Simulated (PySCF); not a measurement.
Gas-phase reaction: BF3 → BF + F2

Method: PySCF energies plus ideal-gas RRHO corrections (1 bar). Table values come from the NASA 1993 polynomials. † marks an energy on the PBE0/def2-TZVP geometry and frequencies; other levels use their own. CCSD(T) freezes the core. 6-31G* has spherical d functions here. All species are closed-shell singlets. B3LYP is the form with VWN-RPA correlation. CCSD(T) isn't extrapolated to the basis-set limit; its ΔH°(298 K) is 1030.9 kJ in def2-SVP and 1019.3 kJ in def2-TZVPP. The harmonic model lacks anharmonicity and excited electronic states, which grow with temperature; levels with a mode under 35 cm⁻¹ are left out. The table's entry may be an old estimate for BF (not checked at source).

```
level               ΔH°(298 K), kJ  minus table  ΔG°(1000 K), kJ
------------------  --------------  -----------  ---------------
table                       1019.7            -            868.6
B3LYP/6-31G*                1030.8         11.1            880.9
CCSD(T)/def2-SVP†           1030.9         11.2            881.7
PBE/def2-SVP                1028.1          8.4            878.7
PBE0/def2-SVP†              1066.8         47.1            917.5
PBE0/def2-TZVP              1040.5         20.8            891.2
ωB97M-V/def2-TZVP†          1023.6          3.9            874.4
```
